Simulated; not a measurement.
A self-consistent single point of the (001) slab of KTaO3 (cut from a parent of space group no. 221; 10 atoms in the cell) with the unnamed code.

Method of the run: PBE (plane waves, PAW; the unnamed code).

```xyz
10
Lattice="4.0099 0.0000 0.0000 0.0000 4.0099 0.0000 0.0000 0.0000 20.0150" Properties=species:S:1:pos:R:3 pbc="T T T"
K      0.0000     0.0000     9.0050
Ta     2.0050     2.0050     7.0000
O      2.0050     0.0000     7.0000
O      0.0000     2.0050     7.0000
O      2.0050     2.0050     9.0050
K      0.0000     0.0000    13.0150
Ta     2.0050     2.0050    11.0100
O      2.0050     0.0000    11.0100
O      0.0000     2.0050    11.0100
O      2.0050     2.0050    13.0150
```

Reference input (self-consistent single point, DFT, PBE, plane waves, default PAW files): basis.ecutwfc = 420 eV; kpoints.mp_grid.grid = 6 6 1; hamiltonian.xc = pbe; hamiltonian.pseudopotentials = {kind: paw} (the program's default PAW files); scf.occupations.method = fermi_dirac; scf.occupations.width = 0.02 eV. This run's input differs from it in these lines:

Input for the unnamed code:
```diff
@@ -18,3 +18,3 @@
 basis:
-  ecutwfc: 420.0
+  ecutwfc: 505.0
 kpoints:
```

Output, abridged:

```
SCF iter   1: F=—  HF=-26353.751458 eV  |F-HF|=—  |Δ(HF+E_count)|=         —  Δρ=6.68e-3  dr2=9.55e-1  ethr=1.77e-3  ⟨swp⟩=6.8  Hψ=2035  notcnv=0  defer=1
all-band conjugate gradients solve this SCF's bands
preconditioner: auto → Resta (q_TF=auto, 2.163 Å⁻¹)
SCF iter   2: F=—  HF=-26353.928255 eV  |F-HF|=—  |Δ(HF+E_count)|=   1.77e-1  Δρ=3.62e-2  dr2=2.01e1  ethr=1.19e-3  ⟨swp⟩=2.9  Hψ=821  notcnv=0  defer=59  recentre
   [... lines left out ...]
SCF iter  11: F=—  HF=-26353.629126 eV  |F-HF|=—  |Δ(HF+E_count)|=   2.15e-5  Δρ=4.42e-5  dr2=2.49e-5  ethr=1.79e-7  ⟨swp⟩=1.2  Hψ=456  notcnv=0  defer=46
SCF iter  12: F=—  HF=-26353.629042 eV  |F-HF|=—  |Δ(HF+E_count)|=   8.36e-5  Δρ=1.72e-5  dr2=3.49e-6  ethr=3.11e-8  ⟨swp⟩=2.1  Hψ=792  notcnv=0  defer=46
SCF iter  13: F=—  HF=-26353.629042 eV  |F-HF|=—  |Δ(HF+E_count)|=   2.50e-8  Δρ=7.68e-6  dr2=5.28e-7  ethr=4.36e-9  ⟨swp⟩=1.0  Hψ=454  notcnv=0  defer=46
SCF iter  14: F=-26353.629042 eV  HF=-26353.629042 eV  |F-HF|=2.59e-8  |Δ(HF+E_count)|=   6.90e-8  Δρ=2.09e-6  dr2=4.36e-8  ethr=1.25e-10  ⟨swp⟩=14.6  Hψ=2370  notcnv=0
SCF 1 converged in 14 iterations: F = -26353.629042 eV  dr2 = 4.36e-8
Free energy (F): -26353.629042 eV
Internal energy: -26353.625772 eV  (E = F + TS)
E sigma→0 (E₀):  -26353.627407 eV
Entropy (-TS):   -0.003270 eV (-0.327 meV/atom)
Fermi energy:    1.604310 eV
--- Forces (eV/Å), atoms counted from 1 ---
  atom   1  K      0.00000000    -0.00000000     0.46594361
  atom   2  Ta     0.00000000    -0.00000000     5.45560774
  atom   3  O     -0.00000000    -0.00000000    -1.45951625
  atom   4  O     -0.00000000    -0.00000000    -1.45951625
  atom   5  O     -0.00000000    -0.00000000    -5.11369263
  atom   6  K      0.00000000     0.00000000     0.55382238
  atom   7  Ta     0.00000000     0.00000000     6.36505550
  atom   8  O     -0.00000000     0.00000000    -1.03425103
  atom   9  O     -0.00000000     0.00000000    -1.03425103
  atom  10  O     -0.00000000     0.00000000    -2.73922580
--- Stress (GPa, compression-positive) ---
       -0.831989       0.000000      -0.000000
        0.000000      -0.831989       0.000000
       -0.000000       0.000000      -2.630436
  P = ⅓ Tr σ = -1.4315 GPa (-14.315 kbar)
  The stress holds the Pulay correction. Without it, at fixed plane waves, as pw.x and ABINIT print it: P = -1.4340 GPa
```

The run converged in 14 iterations. Against the reference run the free energy goes down by 3.2 meV/atom and the largest force stays at 6.365 eV/Å.

The starting cell has typed, rounded lattice constants, without a prior relaxation at this level. The slab is cut from that crystal, and its faces are unrelaxed. Its lattice was rescaled by up to half a per cent. Spin polarisation is off. The two faces of this cut differ, and no dipole correction was used. Forces in this geometry exceed 1 eV/Å.
